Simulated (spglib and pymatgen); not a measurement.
**Ba(YS2)2: one structure**

Space group Pnma (No. 62); a = 12.3021 Å, b = 4.0520 Å, c = 14.5631 Å, α = β = γ = 90.00°

```csv
atom,site,symmetry,x,y,z
Ba,4c,.m.,0.2576,0.2500,0.3383
Y,4c,.m.,0.0788,0.7500,0.1017
Y,4c,.m.,0.4328,0.2500,0.1088
S,4c,.m.,0.2072,0.2500,0.6631
S,4c,.m.,0.1238,0.2500,0.9771
S,4c,.m.,0.0808,0.7500,0.4233
S,4c,.m.,0.0223,0.2500,0.2169
```

Primitive lattice vectors (Å):
```
12.3021   0.0000   0.0000
 0.0000   4.0520   0.0000
 0.0000   0.0000  14.5631
```

**Question.** Give the reciprocal lattice vectors (with 2π) and the volume of the Brillouin zone.

**Answer.** rows in 1/Å:
```
0.5107  0.0000  0.0000
0.0000  1.5506  0.0000
0.0000  0.0000  0.4314
```

Zone volume 0.3417 Å⁻³.

**Question.** Reduce the Γ-centred 4×11×3 Monkhorst–Pack mesh by symmetry and time reversal: how many points are left?

**Answer.** 36 of 132.

Coordinates from mp-29036 of the Materials Project (computed, not measured). By spglib and pymatgen, symprec 0.01 Å.
